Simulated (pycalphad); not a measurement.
Source of the numbers: pycalphad with the COST 507 light-alloy database (1999); pressure 1 atm. The database dates from 1999; later assessments differ in places, in temperatures and in the compounds included. Not assessed as a whole: an extrapolation from subsystems, which can miss ternary compounds. Phase fractions are per mole of atoms.

Give the equilibrium state of Mg-0.06Cu-0.72Al-0.26Fe (at.%) at 690 K.

HCP_A3, fraction 0.991, with 0.01 Cu, 0.22 Al, <0.01 Fe at.%; AL2FE, fraction 0.006, with no Cu, 66.7 Al, 33.3 Fe at.%; LAVES_C15, fraction 0.001, with 42.8 Cu, 23.7 Al, no Fe at.%; BCC_B2, fraction 0.001, with <0.01 Cu, 49.5 Al, 50.5 Fe at.%.

Give the equilibrium state of Mg-0.06Cu-0.72Al-0.26Fe (at.%) at 490 K.

HCP_A3, fraction 0.989, with <0.01 Cu, 0.04 Al, <0.01 Fe at.%; AL5FE2, fraction 0.009, with no Cu, 71.4 Al, 28.6 Fe at.%; LAVES_C15, fraction 0.001, with 41.9 Cu, 24.7 Al, no Fe at.%.

Database names, with the compositions (at.%) that they take in these runs: LAVES_C15: Cu 42 Mg 33 Al 24; AL2FE: Al 67 Fe 33; AL5FE2: Al 71 Fe 29. BCC_B2 is ordered bcc (B2); HCP_A3 is hcp. An entry "none" or "no" means that the model of the phase leaves that element out.
